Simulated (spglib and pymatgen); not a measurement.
## K$_{3}$Nb$_{2}$Ag$_{3}$S$_{8}$ structure problem

Space group C2/c (No. 15); a = 25.024 Å, b = 5.977 Å, c = 14.430 Å, α = γ = 90.00°, β = 120.07°

```json
[
 {"atom": "K", "site": "8f", "symmetry": "1", "x": "0.3042", "y": "0.0582", "z": "0.3995"},
 {"atom": "K", "site": "4a", "symmetry": "-1", "x": "0.0000", "y": "0.0000", "z": "0.0000"},
 {"atom": "Nb", "site": "8f", "symmetry": "1", "x": "0.1278", "y": "0.2841", "z": "0.2793"},
 {"atom": "Ag", "site": "4e", "symmetry": "2", "x": "0.0000", "y": "0.2829", "z": "0.2500"},
 {"atom": "Ag", "site": "8f", "symmetry": "1", "x": "0.3731", "y": "0.2841", "z": "0.2148"},
 {"atom": "S", "site": "8f", "symmetry": "1", "x": "0.0460", "y": "0.5014", "z": "0.1532"},
 {"atom": "S", "site": "8f", "symmetry": "1", "x": "0.1582", "y": "0.0593", "z": "0.1837"},
 {"atom": "S", "site": "8f", "symmetry": "1", "x": "0.2888", "y": "0.0005", "z": "0.6080"},
 {"atom": "S", "site": "8f", "symmetry": "1", "x": "0.0987", "y": "0.0751", "z": "0.3840"}
]
```

Primitive lattice vectors (Å):
```
12.5122  -2.9886   0.0000
12.5122   2.9886   0.0000
-7.2294   0.0000  12.4884
```

**Question.** Compute the reciprocal basis b1, b2, b3 (a_i·b_j = 2π δ_ij).

**Answer.** rows in 1/Å:
```
 0.2511  -1.0512   0.1453
 0.2511   1.0512   0.1453
 0.0000   0.0000   0.5031
```

Zone volume 0.2656 Å⁻³.

**Question.** How many irreducible k-points remain of a Γ-centred 4×4×2 mesh, with time reversal?

**Answer.** 14 of 32.

The structure is the DFT-relaxed one (GGA, GGA+U or r2SCAN) of Materials Project entry mp-581115. Analysis: spglib and pymatgen, 0.01 Å.
